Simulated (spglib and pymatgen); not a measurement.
# YMn6(Sn2Ge)2 structure problem

YMn6(Sn2Ge)2: hexagonal, a = 5.3487 Å, b = 5.3487 Å, c = 8.6768 Å, α = 90.00°, β = 90.00°, γ = 120.00°.

Problem. Compute d for (132) and (320) and their interplanar angle.

Solution. d(132) = 1.232 Å, d(320) = 1.063 Å, angle between normals 27.8°; both lie in the zone [-4 6 -7].

Problem. Give the spacings of the planes (2 -1 0) and (-1 -1 2) and the angle between them.

Solution. d(2 -1 0) = 2.674 Å, d(-1 -1 2) = 2.277 Å, angle between normals 115.2°; both lie in the zone [-2 -4 -3].

Problem. Give the spacings of the planes (032) and (3 -1 -1) and the angle between them.

Solution. d(032) = 1.455 Å, d(3 -1 -1) = 1.716 Å, angle between normals 83.8°; both lie in the zone [-1 6 -9].

Coordinates from mp-1207748 of the Materials Project (computed, not measured). Analysis: spglib and pymatgen, 0.01 Å.
